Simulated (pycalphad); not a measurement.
Source of the numbers: pycalphad with the COST 507 light-alloy database (1999); pressure 1 atm. These are 1990s assessments: newer ones move some temperatures and phases. Phase fractions are per mole of atoms.

**Question.** Give the equilibrium state of Li-57.78Mg (wt.%) at 590 K.

**Answer.** BCC_A2, fraction 0.796, with 60.5 Mg wt.%; LIQUID, fraction 0.204, with 45.4 Mg wt.%.

BCC_A2 is bcc.
